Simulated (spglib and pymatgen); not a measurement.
## La₂Rh₂I in P6₃/mmc

```cif
data_I2La4Rh4
_chemical_formula_sum 'La4 Rh4 I2'
_space_group_name_H-M_alt 'P63/mmc'
_space_group_IT_number 194
_space_group_name_Hall '-P 6c 2c'
_cell_length_a 4.32187
_cell_length_b 4.32187
_cell_length_c 17.71987
_cell_angle_alpha 90.000
_cell_angle_beta 90.000
_cell_angle_gamma 120.000
loop_
_atom_site_label
_atom_site_type_symbol
_atom_site_symmetry_multiplicity
_atom_site_Wyckoff_symbol
_atom_site_fract_x
_atom_site_fract_y
_atom_site_fract_z
_atom_site_occupancy
La1 La 4 e 0.00000 0.00000 0.10540 1
Rh1 Rh 4 f 0.66667 0.33333 0.00066 1
I1 I 2 c 0.33333 0.66667 0.25000 1
```

Task: Do the factor-group analysis of the Γ-point phonons.

Result: Point group 6/mmm, 10 atoms in the primitive cell, 30 modes. Γ = 2A1g + 3B1g + 2E1g + 3E2g + 3A2u + 2B2u + 3E1u + 2E2u. Acoustic: A2u + E1u. IR active: 2A2u + 2E1u. Raman active: 2A1g + 2E1g + 3E2g. Silent: 3B1g + 2B2u + 2E2u. (Labels as in phonopy's character tables, standard setting.)

The structure is the DFT-relaxed one (GGA, GGA+U or r2SCAN) of Materials Project entry mp-1206875. (spglib and pymatgen; tolerance 0.01 Å.)
